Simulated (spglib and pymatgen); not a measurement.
Simulated powder pattern, Cu Kα1, λ = 1.54056 Å (kinematic, ideal powder, no thermal factors, no anomalous dispersion; the 14 strongest lines at most, above 1 %, up to 2θ = 90°):

| 2θ (°) | I/Imax (%) |
|---|---|
| 15.23 | 14 |
| 20.23 | 10 |
| 27.99 | 13 |
| 30.75 | 100 |
| 30.85 | 33 |
| 31.07 | 23 |
| 32.32 | 26 |
| 33.24 | 18 |
| 35.39 | 10 |
| 35.68 | 35 |
| 45.28 | 11 |
| 53.16 | 12 |
| 54.79 | 10 |
| 61.92 | 17 |

Problem. Pick the candidate that matches the pattern.
(A) TlBr, Cmcm (No. 63), a = 4.4195 Å, b = 12.4445 Å, c = 4.9718 Å, α = β = γ = 90.00°
(B) TlCl, Fm-3m (No. 225), a = b = c = 6.4391 Å, α = β = γ = 90.00°
(C) TlF, P4/nmm, origin choice 1 (No. 129), a = b = 3.6889 Å, c = 6.2236 Å, α = β = γ = 90.00°
(D) Sr3Tl5, Cmcm (No. 63), a = 10.7709 Å, b = 8.5922 Å, c = 11.5855 Å, α = β = γ = 90.00°

Solution. D, Sr3Tl5, Cmcm (No. 63), a = 10.7709 Å, b = 8.5922 Å, c = 11.5855 Å, α = β = γ = 90.00°

Other candidates: TlBr, DFT-relaxed, Materials Project mp-568949; TlCl, DFT-relaxed, Materials Project mp-569639; TlF, DFT-relaxed, Materials Project mp-557835.

Structure: Materials Project mp-1188539, relaxed with DFT. Worked out with spglib and pymatgen to 0.01 Å.
